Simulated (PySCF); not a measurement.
Isomers of C3H4O. Isolated molecules, 0 K electronic values unless said otherwise. One relaxed conformer stands for each flexible species; it need not be the lowest. Strings in code marks are SMILES.

Method: PBE-D3(BJ)/def2-TZVP (PySCF). Delta-SCF ions had no search for a lower state. Excitations are Tamm–Dancoff values on a coarser integration grid. The basis has no diffuse functions, so Rydberg states are missing or too high.

```
species                            vertical ionisation energy (Delta-SCF) (eV)  S1–T1 gap (TDA) (eV)  S1 oscillator strength
---------------------------------  -------------------------------------------  --------------------  ----------------------
`O=C1CC1`                                                                 9.27                  0.61                   0.000
`CC=C=O`                                                                  8.91                  0.40                   0.000
`C1[C@@H]2O[C@H]12`                                                       9.01                  1.09                   0.030
`CC#CO`                                                                   8.98                  0.23                   0.001
`C#CCO`                                                                   9.83                  0.67                   0.005
`C(C=C)=O` (C–C–C–O torsion 180°)                                         9.78                  0.49                   0.000
`COC#C`                                                                   9.30                  0.43                   0.000
`OC1C=C1` (H–O–C–C torsion 114°)                                          9.52                  0.40                   0.006
```
